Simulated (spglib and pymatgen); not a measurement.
**AlPt$_{3}$: a form to analyse**

```yaml
crystal:
  lattice:
    - [5.48240, 0.00000, 0.00000]
    - [0.00000, 5.48240, 0.00000]
    - [0.00000, 0.00000, 7.85651]
  atoms:
    - { symbol: Al, position: [0.50000, 0.00000, 0.23625] }
    - { symbol: Al, position: [0.50000, 0.00000, 0.76375] }
    - { symbol: Al, position: [0.00000, 0.50000, 0.23625] }
    - { symbol: Al, position: [0.00000, 0.50000, 0.76375] }
    - { symbol: Pt, position: [0.23715, 0.73715, 0.00000] }
    - { symbol: Pt, position: [0.76285, 0.26285, 0.00000] }
    - { symbol: Pt, position: [0.26285, 0.23715, 0.00000] }
    - { symbol: Pt, position: [0.73715, 0.76285, 0.00000] }
    - { symbol: Pt, position: [0.00000, 0.00000, 0.25402] }
    - { symbol: Pt, position: [0.00000, 0.00000, 0.74598] }
    - { symbol: Pt, position: [0.50000, 0.50000, 0.74598] }
    - { symbol: Pt, position: [0.50000, 0.50000, 0.25402] }
    - { symbol: Pt, position: [0.69011, 0.19011, 0.50000] }
    - { symbol: Pt, position: [0.30989, 0.80989, 0.50000] }
    - { symbol: Pt, position: [0.80989, 0.69011, 0.50000] }
    - { symbol: Pt, position: [0.19011, 0.30989, 0.50000] }
```

### Question
Determine the space group and list the independent atoms.

### Answer
Tetragonal, point group 4/mmm, Pearson symbol tP16; the primitive cell holds 16 atoms. Sites, in one of the equivalent choices of origin:

Space group P4/mbm (No. 127); a = 5.4824 Å, b = 5.4824 Å, c = 7.8565 Å, α = 90.00°, β = 90.00°, γ = 90.00°

```csv
atom,site,symmetry,x,y,z
Al,4f,2.mm,0.0000,0.5000,0.2362
Pt,4g,m.2m,0.2629,0.2371,0.0000
Pt,4e,4..,0.0000,0.0000,0.2540
Pt,4h,m.2m,0.1901,0.3099,0.5000
```

The structure is the DFT-relaxed one (GGA, GGA+U or r2SCAN) of Materials Project entry mp-607111. Analysis: spglib and pymatgen, 0.01 Å.
